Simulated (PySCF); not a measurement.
Gas-phase reaction: N + 2 SiCl = Si2N + 2 Cl

Energies from PySCF, thermal terms from the rigid-rotor harmonic-oscillator model, ideal gas at 1 bar. The comparison is the NASA 1993 polynomial table, which mixes measured and estimated data. After a fit of one offset per element over all species, the range-separated, M06-2X, PBE0/def2-QZVP and CCSD(T)/def2-TZVPP enthalpies, where run, lie to one side of the table for SiCl (-55 kJ/mol), Si2N (-17 kJ/mol): a fault of the table's entry, another state or a shared error of the levels is possible; this was not checked at source. † marks an energy on the PBE0/def2-TZVP geometry and frequencies; other levels use their own. Open shells (unrestricted): N (multiplicity 4), SiCl (multiplicity 2), Si2N (multiplicity 2), Cl (multiplicity 2). Spin-orbit splitting is ignored; it lowers the true energy and changes the entropy of SiCl, Si2N, Cl. B3LYP is the form with VWN-RPA correlation. For this reaction the table lies outside the span of B3LYP, M06-2X, PBE0, r2SCAN, ωB97M-V, ωB97X-V in their largest bases here; which side is off was not settled. The table's entry may be an old estimate for SiCl, Si2N (not checked at source).

```tsv
level	ΔH°(298 K), kJ
table	-229.2
B3LYP/def2-TZVP†	___
BLYP/def2-TZVP†	-177.4
M06-2X/def2-TZVP†	___
PBE/def2-SVP	___
PBE/def2-TZVP†	-150.7
PBE0/def2-QZVP†	-119.0
PBE0/def2-SVP†	-122.3
PBE0/def2-TZVP	-116.7
LDA/def2-TZVP†	___
ωB97M-V/def2-TZVP†	-126.5
ωB97X-V/def2-TZVP†	-118.4
```

Task: Some entries are withheld; supply them.

Result: 
- B3LYP/def2-TZVP†, ΔH°(298 K), kJ: -152.1
- M06-2X/def2-TZVP†, ΔH°(298 K), kJ: -131.2
- PBE/def2-SVP, ΔH°(298 K), kJ: -155.8
- LDA/def2-TZVP†, ΔH°(298 K), kJ: -174.1
